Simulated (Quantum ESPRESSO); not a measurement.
Worked example: self-consistent single point of ZnO (P6_3mc, 8 atoms in the cell) in Quantum ESPRESSO.

Method: PBE, PSlibrary PAW (PBE) pseudopotentials (plane waves; Quantum ESPRESSO).

```yaml
crystal:
  lattice:
    - [3.14997, 0.00000, 0.00000]
    - [-1.57499, 2.72796, 0.00000]
    - [0.00000, 0.00000, 10.31220]
  atoms:
    - { symbol: Zn, position: [0.00000, 0.00000, 0.00000] }
    - { symbol: Zn, position: [0.00000, 0.00000, 0.50000] }
    - { symbol: Zn, position: [0.66667, 0.33333, 0.75018] }
    - { symbol: Zn, position: [0.33333, 0.66667, 0.25018] }
    - { symbol: O, position: [0.00000, 0.00000, 0.81216] }
    - { symbol: O, position: [0.00000, 0.00000, 0.31216] }
    - { symbol: O, position: [0.66667, 0.33333, 0.56329] }
    - { symbol: O, position: [0.33333, 0.66667, 0.06329] }
```

Reference input (self-consistent single point, DFT, PBE, plane waves, PSlibrary PAW (PBE) pseudopotentials): ecutwfc = 55 Ry; ecutrho = 330 Ry; occupations = smearing; smearing = gaussian; degauss = 0.0073499 Ry; potentials = {Zn: Zn.pbe-dn-kjpaw_psl.1.0.0.UPF, O: O.pbe-n-kjpaw_psl.0.1.UPF}; K_POINTS = automatic 8 8 2 0 0 0; conv_thr = 1e-10 Ry. This run's input differs from it in these lines:

```diff
@@ -18,3 +18,3 @@
 &ELECTRONS
- conv_thr = 1.0d-10,
+ conv_thr = 1.0d-5,
 /
```

The program printed (abridged):

```
     Self-consistent Calculation

     iteration #  1     ecut=    55.00 Ry     beta= 0.70

     total energy              =   -1141.08644967 Ry
     estimated scf accuracy    <       1.42278636 Ry

     iteration #  2     ecut=    55.00 Ry     beta= 0.70

     total energy              =   -1141.45361225 Ry
     estimated scf accuracy    <       1.66392396 Ry

     iteration #  3     ecut=    55.00 Ry     beta= 0.70

     total energy              =   -1141.76535389 Ry
     estimated scf accuracy    <       0.01856252 Ry

   [... 2 blocks of this kind left out ...]

     iteration #  6     ecut=    55.00 Ry     beta= 0.70

     total energy              =   -1141.77662892 Ry
     estimated scf accuracy    <       0.00006842 Ry

     iteration #  7     ecut=    55.00 Ry     beta= 0.70
     End of self-consistent calculation

     the Fermi energy is     8.8415 ev

!    total energy              =   -1141.77664938 Ry
     estimated scf accuracy    <       0.00000280 Ry
     smearing contrib. (-TS)   =      -0.00000000 Ry
     internal energy E=F+TS    =   -1141.77664938 Ry

     convergence has been achieved in   7 iterations

     Forces acting on atoms (cartesian axes, Ry/au):

     atom    1 type  1   force =     0.00000000    0.00000000   -0.00059630
     atom    2 type  1   force =     0.00000000    0.00000000   -0.00059630
     atom    3 type  1   force =    -0.00000000    0.00000000   -0.00008651
     atom    4 type  1   force =    -0.00000000   -0.00000000   -0.00008651
     atom    5 type  2   force =     0.00000000    0.00000000    0.00388737
   [... lines left out ...]
     Total force =     0.007176     Total SCF correction =     0.001274
   [... lines left out ...]
     SCF correction compared to forces is large: reduce conv_thr to get better values

          total   stress  (Ry/bohr**3)                   (kbar)     P=      151.92
   0.00105097   0.00000000  -0.00000000          154.60        0.00       -0.00
   0.00000000   0.00105097  -0.00000000            0.00      154.60       -0.00
  -0.00000000  -0.00000000   0.00099632           -0.00       -0.00      146.56

   JOB DONE.
```

The run converged in 7 iterations. Against the reference run the free energy stays essentially unchanged (within 1 meV/atom), the pressure goes from 16.07 to 15.19 GPa, the largest force moves little (0.099 to 0.100 eV/Å) and the gap on the mesh hardly changes (0.805 to 0.802 eV). The full log also holds: “SCF correction compared to forces is large: reduce conv_thr to get better values”.

The starting cell was generated: these elements placed on a structure prototype, without a prior relaxation; it need not be a known phase or ordering of this composition. Its lattice was rescaled by a random factor within 2.5 % of one. With a pressure of about 15 GPa the cell is away from its equilibrium volume at this level.

Cost on one core of a shared machine: roughly 60 s.
